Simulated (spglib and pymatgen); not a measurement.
K2AlAgCl6 in Fm-3m

Space group Fm-3m (No. 225); a = b = c = 10.1451 Å, α = β = γ = 90.00°

```tsv
atom	site	symmetry	x	y	z
K	8c	-43m	0.2500	0.2500	0.2500
Al	4a	m-3m	0.0000	0.0000	0.0000
Ag	4b	m-3m	0.5000	0.5000	0.5000
Cl	24e	4m.m	0.0000	0.0000	0.2315
```

**Question.** Expand the sites to the full conventional cell.

**Answer.** 40 atoms, in fractional coordinates:

```tsv
atom	x	y	z
K	0.2500	0.2500	0.2500
K	0.2500	0.2500	0.7500
K	0.2500	0.7500	0.2500
K	0.2500	0.7500	0.7500
K	0.7500	0.2500	0.2500
K	0.7500	0.2500	0.7500
K	0.7500	0.7500	0.2500
K	0.7500	0.7500	0.7500
Al	0.0000	0.0000	0.0000
Al	0.0000	0.5000	0.5000
Al	0.5000	0.0000	0.5000
Al	0.5000	0.5000	0.0000
Ag	0.0000	0.0000	0.5000
Ag	0.0000	0.5000	0.0000
Ag	0.5000	0.0000	0.0000
Ag	0.5000	0.5000	0.5000
Cl	0.0000	0.0000	0.2315
Cl	0.0000	0.0000	0.7685
Cl	0.0000	0.2315	0.0000
Cl	0.0000	0.2685	0.5000
Cl	0.0000	0.5000	0.2685
Cl	0.0000	0.5000	0.7315
Cl	0.0000	0.7315	0.5000
Cl	0.0000	0.7685	0.0000
Cl	0.2315	0.0000	0.0000
Cl	0.2315	0.5000	0.5000
Cl	0.2685	0.0000	0.5000
Cl	0.2685	0.5000	0.0000
Cl	0.5000	0.0000	0.2685
Cl	0.5000	0.0000	0.7315
Cl	0.5000	0.2315	0.5000
Cl	0.5000	0.2685	0.0000
Cl	0.5000	0.5000	0.2315
Cl	0.5000	0.5000	0.7685
Cl	0.5000	0.7315	0.0000
Cl	0.5000	0.7685	0.5000
Cl	0.7315	0.0000	0.5000
Cl	0.7315	0.5000	0.0000
Cl	0.7685	0.0000	0.0000
Cl	0.7685	0.5000	0.5000
```

Coordinates from mp-1111973 of the Materials Project (computed, not measured). Analysis: spglib and pymatgen, 0.01 Å.
